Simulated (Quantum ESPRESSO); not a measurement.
# Input and output of a self-consistent single point for TiTc (Pm-3m, 2 atoms in the cell) (Quantum ESPRESSO)

Method of the run: PBEsol, GBRV 1.5 ultrasoft (PBESOL) pseudopotentials (plane waves; Quantum ESPRESSO).

Input as run:

```fortran
&CONTROL
   calculation = 'scf',
   outdir = './tmp/',
   pseudo_dir = './',
   tprnfor = .true.,
   tstress = .true.,
/
&SYSTEM
   ibrav = 1,
   A = 3.0944700000,
   nat = 2,
   ntyp = 2,
   ecutwfc = 50,
   ecutrho = 400,
   occupations = 'smearing',
   smearing = 'fd',
   degauss = 0.0036749,
/
&ELECTRONS
   conv_thr = 1.0d-9,
   mixing_beta = 0.4,
/
ATOMIC_SPECIES
Ti    47.8670  ti_pbesol_v1.4.uspp.F.UPF
Tc    97.9072  tc_pbesol_v1.uspp.F.UPF
ATOMIC_POSITIONS {crystal}
Ti    0.5000000000    0.5000000000    0.5000000000
Tc    0.0000000000    0.0000000000    0.0000000000
K_POINTS {automatic}
11 11 11  0 0 0
```

Output (repeated stretches shortened):

```
     G-vector sticks info
     --------------------
     sticks:   dense  smooth     PW     G-vecs:    dense   smooth      PW
     Sum        1093     553    177                27081     9627    1743

     bravais-lattice index     =            1
     lattice parameter (alat)  =       5.8477  a.u.
     unit-cell volume          =     199.9657 (a.u.)^3
     number of atoms/cell      =            2
     number of atomic types    =            2
     number of electrons       =        27.00
     number of Kohn-Sham states=           18
     kinetic-energy cutoff     =      50.0000  Ry
     charge density cutoff     =     400.0000  Ry
     scf convergence threshold =      1.0E-09
     mixing beta               =       0.4000
     number of iterations used =            8  plain     mixing
     Exchange-correlation= SLA  PW   PSX  PSC
                           (   1   4  10   8   0   0   0)

     crystal axes: (cart. coord. in units of alat)
               a(1) = (   1.000000   0.000000   0.000000 )
               a(2) = (   0.000000   1.000000   0.000000 )
               a(3) = (   0.000000   0.000000   1.000000 )

     reciprocal axes: (cart. coord. in units 2 pi/alat)
               b(1) = (  1.000000  0.000000  0.000000 )
               b(2) = (  0.000000  1.000000  0.000000 )
               b(3) = (  0.000000  0.000000  1.000000 )

     ./ti_pbesol_v1.4.uspp.F.UPF
     Pseudo is Ultrasoft + core correction, Zval = 12.0
     Using radial grid of  851 points,  6 beta functions with:
     Q(r) pseudized with  6 coefficients,  rinner =    1.000   1.000   1.000
                                                       1.000   1.000

     ./tc_pbesol_v1.uspp.F.UPF
     Pseudo is Ultrasoft + core correction, Zval = 15.0
     Using radial grid of  965 points,  6 beta functions with:
     Q(r) pseudized with  8 coefficients,  rinner =    1.300   1.300   1.300
                                                       1.300   1.300

     atomic species   valence    mass     pseudopotential
     Ti               12.00    47.86700     Ti( 1.00)
     Tc               15.00    97.90720     Tc( 1.00)

     48 Sym. Ops., with inversion, found

   Cartesian axes

     site n.     atom                  positions (alat units)
         1        Ti     tau(   1) = (   0.5000000   0.5000000   0.5000000  )
         2        Tc     tau(   2) = (   0.0000000   0.0000000   0.0000000  )

     number of k points=    56  Fermi-Dirac smearing, width (Ry)=  0.0037
                       cart. coord. in units 2pi/alat
        k(    1) = (   0.0000000   0.0000000   0.0000000), wk =   0.0015026
        k(    2) = (   0.0000000   0.0000000   0.0909091), wk =   0.0090158
        k(    3) = (   0.0000000   0.0000000   0.1818182), wk =   0.0090158
   [... 53 lines left out ...]

     Dense  grid:    27081 G-vectors     FFT dimensions: (  40,  40,  40)

     Smooth grid:     9627 G-vectors     FFT dimensions: (  27,  27,  27)

     Initial potential from superposition of free atoms

     starting charge      24.9999, renormalised to      27.0000

     negative rho (up, down):  1.367E-01 0.000E+00

     Self-consistent Calculation

     iteration #  1     ecut=    50.00 Ry     beta= 0.40
     Davidson diagonalization with overlap
     ethr =  1.00E-02,  avg # of iterations =  2.1

     negative rho (up, down):  1.373E-01 0.000E+00

     total energy              =    -292.29527850 Ry
     estimated scf accuracy    <       3.68726490 Ry

     iteration #  2     ecut=    50.00 Ry     beta= 0.40
     Davidson diagonalization with overlap
     ethr =  1.00E-02,  avg # of iterations =  3.2

     negative rho (up, down):  1.328E-01 0.000E+00

     total energy              =    -292.89546997 Ry
     estimated scf accuracy    <       4.35160692 Ry

     iteration #  3     ecut=    50.00 Ry     beta= 0.40
     Davidson diagonalization with overlap
     ethr =  1.00E-02,  avg # of iterations =  2.1

     negative rho (up, down):  1.313E-01 0.000E+00

     total energy              =    -293.31264394 Ry
     estimated scf accuracy    <       0.12658154 Ry

   [... 10 blocks of this kind left out ...]

     iteration # 14     ecut=    50.00 Ry     beta= 0.40
     Davidson diagonalization with overlap
     ethr =  3.31E-10,  avg # of iterations =  3.0

     negative rho (up, down):  1.310E-01 0.000E+00

     total energy              =    -293.40127381 Ry
     estimated scf accuracy    <          5.3E-09 Ry

     iteration # 15     ecut=    50.00 Ry     beta= 0.40
     Davidson diagonalization with overlap
     ethr =  1.96E-11,  avg # of iterations =  3.6

     negative rho (up, down):  1.310E-01 0.000E+00

     End of self-consistent calculation

          k = 0.0000 0.0000 0.0000 (  1213 PWs)   bands (ev):

   -47.6212 -37.6013 -19.6373 -19.6373 -19.6373 -13.8539 -13.8539 -13.8539
    11.9204  14.3506  14.3506  18.1483  18.1483  18.1483  20.9750  20.9750
    22.7241  22.7241

          k = 0.0000 0.0000 0.0909 (  1205 PWs)   bands (ev):

   -47.6198 -37.6003 -19.6519 -19.6343 -19.6343 -13.8744 -13.8554 -13.8554
    12.0930  14.4372  14.4824  18.1209  18.1209  18.2125  20.7989  21.0371
    22.3762  22.3762

   [... 54 blocks of this kind left out ...]

     the Fermi energy is    18.3926 ev

!    total energy              =    -293.40127381 Ry
     estimated scf accuracy    <          8.2E-10 Ry
     smearing contrib. (-TS)   =      -0.00125505 Ry
     internal energy E=F+TS    =    -293.40001876 Ry

     The total energy is F=E-TS. E is the sum of the following terms:
     one-electron contribution =     -60.36642807 Ry
     hartree contribution      =      45.22275445 Ry
     xc contribution           =     -49.84867440 Ry
     ewald contribution        =    -228.40767074 Ry

     convergence has been achieved in  15 iterations

     negative rho (up, down):  1.310E-01 0.000E+00

     Forces acting on atoms (cartesian axes, Ry/au):

     atom    1 type  1   force =     0.00000000    0.00000000    0.00000000
     atom    2 type  2   force =     0.00000000    0.00000000    0.00000000

     Total force =     0.000000     Total SCF correction =     0.000000

     negative rho (up, down):  1.310E-01 0.000E+00
          total   stress  (Ry/bohr**3)                   (kbar)     P=      -56.43
  -0.00038363   0.00000000   0.00000000          -56.43        0.00        0.00
   0.00000000  -0.00038363   0.00000000            0.00      -56.43        0.00
   0.00000000   0.00000000  -0.00038363            0.00        0.00      -56.43

   JOB DONE.
```

The run converged in 15 iterations.

The starting cell comes from a database of computed structures (which also holds hypothetical and non-ambient phases and stackings), without a prior relaxation at this level. Spin polarisation is off. With a pressure of about -6 GPa the cell is away from its equilibrium volume at this level.

Cost on one core of a shared machine: roughly 60 s.
